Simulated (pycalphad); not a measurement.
## Phase fractions of Al-16.65W (at.%)

All values are pycalphad results on the COST 507 light-alloy database (1999) (1 atm), not direct measurements. The database dates from 1999; later assessments differ in places, in temperatures and in the compounds included. Amounts are mole fractions of atoms. Kinetics are ignored, which matters at the lower temperatures.

```tsv
T (K)	LIQUID	AL77W23	AL4W	AL5W	AL12W
1650	1.000	-	-	-	-
1600	0.411	-	0.589	-	-
1550	0.246	-	0.754	-	-
1500	0.210	-	0.790	-	-
1450	0.193	-	0.807	-	-
1400	0.184	-	0.816	-	-
1350	0.179	-	0.821	-	-
1300	0.175	-	0.825	-	-
1250	0.173	-	0.827	-	-
1200	0.171	-	0.829	-	-
1125	0.001	-	-	0.999	-
1075	0.001	-	-	0.999	-
1025	0.001	-	-	0.999	-
975	0.001	-	-	0.999	-
925	-	-	-	0.998	0.002
875	-	-	-	0.998	0.002
825	-	-	-	0.998	0.002
775	-	-	-	0.998	0.002
725	-	-	-	0.998	0.002
675	-	-	-	0.998	0.002
625	-	-	-	0.998	0.002
575	-	-	-	0.998	0.002
525	-	-	-	0.998	0.002
```

Database names, with the compositions (at.%) that they take in these runs: AL77W23: Al 77 W 23; AL4W: Al 80 W 20; AL5W: Al 83 W 17; AL12W: Al 92 W 8.
